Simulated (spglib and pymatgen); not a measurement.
**TmMg2 in P6₃/mmc**

Space group P6₃/mmc (No. 194); a = 5.964 Å, b = 5.964 Å, c = 9.735 Å, α = 90.00°, β = 90.00°, γ = 120.00°

```csv
atom,site,symmetry,x,y,z
Tm,4f,3m.,0.6667,0.3333,0.0641
Mg,6h,mm2,0.1716,0.3432,0.2500
Mg,2a,-3m.,0.0000,0.0000,0.0000
```

### Question
Decompose the zone-centre vibrations into irreducible representations and say which are IR or Raman active.

### Answer
Point group 6/mmm, 12 atoms in the primitive cell, 36 modes. Γ = 2A1g + A2g + 2B1g + 2E1g + 3E2g + 3A2u + B1u + 3B2u + 4E1u + 3E2u. Acoustic: A2u + E1u. IR active: 2A2u + 3E1u. Raman active: 2A1g + 2E1g + 3E2g. Silent: A2g + 2B1g + B1u + 3B2u + 3E2u. (Labels as in phonopy's character tables, standard setting.)

Structure: Materials Project mp-2214, relaxed with DFT. By spglib and pymatgen, symprec 0.01 Å.
